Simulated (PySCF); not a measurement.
Gas-phase reaction: BHCl₂ + 2 BH₂ ⇌ 2 HCl + 3 BH

Energies from PySCF, thermal terms from the rigid-rotor harmonic-oscillator model, ideal gas at 1 bar. † marks an energy on the PBE0/def2-TZVP geometry and frequencies; other levels use their own. MP2 and CCSD(T) freeze the core. 6-31G* has spherical d functions here. Open shells (unrestricted): BH₂ (multiplicity 2); the rest are closed-shell singlets. B3LYP is the form with VWN-RPA correlation. MP2 isn't extrapolated to the basis-set limit. CCSD(T) isn't extrapolated to the basis-set limit.

| level | ΔH°(298 K), kJ |
|---|---|
| B3LYP/6-31G* | ? |
| CCSD(T)/def2-TZVPP† | 724 |
| HF/def2-TZVP† | 786 |
| M06-2X/def2-TZVP† | 811 |
| MP2/def2-SVP† | ? |
| MP2/def2-TZVPP† | 823 |
| PBE/def2-TZVP† | ? |
| PBE0/def2-QZVP† | 852 |
| ωB97M-V/def2-TZVP† | ? |
| ωB97X-V/def2-TZVP† | 802 |

### Question
Some entries are withheld; supply them.

### Answer

- B3LYP/6-31G*, ΔH°(298 K), kJ: 852
- MP2/def2-SVP†, ΔH°(298 K), kJ: 862
- PBE/def2-TZVP†, ΔH°(298 K), kJ: 853
- ωB97M-V/def2-TZVP†, ΔH°(298 K), kJ: 773
